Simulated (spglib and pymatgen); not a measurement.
The cell below is in an arbitrary setting: basis, origin, orientation and order of atoms are not standard.

```yaml
crystal:
  lattice:
    - [3.64001, -5.65968, -3.65259]
    - [4.08866, 3.43498, -1.24791]
    - [4.05655, 5.31734, 3.82823]
  atoms:
    - { symbol: Cu, position: [0.01561, 0.47762, 0.57728] }
    - { symbol: Cu, position: [0.51561, 0.47762, 0.57728] }
    - { symbol: S, position: [0.25376, 0.73651, 0.55358] }
    - { symbol: S, position: [0.77746, 0.74243, 0.07728] }
    - { symbol: S, position: [0.25376, 0.74243, 0.07728] }
    - { symbol: S, position: [0.77746, 0.68911, 0.60098] }
    - { symbol: W, position: [0.01561, 0.97762, 0.07728] }
```

Q: Reduce this cell to its standard setting and name the space group.

A: Tetragonal, point group -42m, Pearson symbol tP7; the primitive cell holds 7 atoms. Sites, in one of the equivalent choices of origin:

Space group P-42m (No. 111); a = b = 5.4140 Å, c = 5.4839 Å, α = β = γ = 90.00°

```csv
atom,site,symmetry,x,y,z
Cu,2e,222.,0.0000,0.5000,0.0000
W,1a,-42m,0.0000,0.0000,0.0000
S,4n,..m,0.2381,0.2381,0.7648
```

Coordinates from mp-8976 of the Materials Project (computed, not measured). By spglib and pymatgen, symprec 0.01 Å.
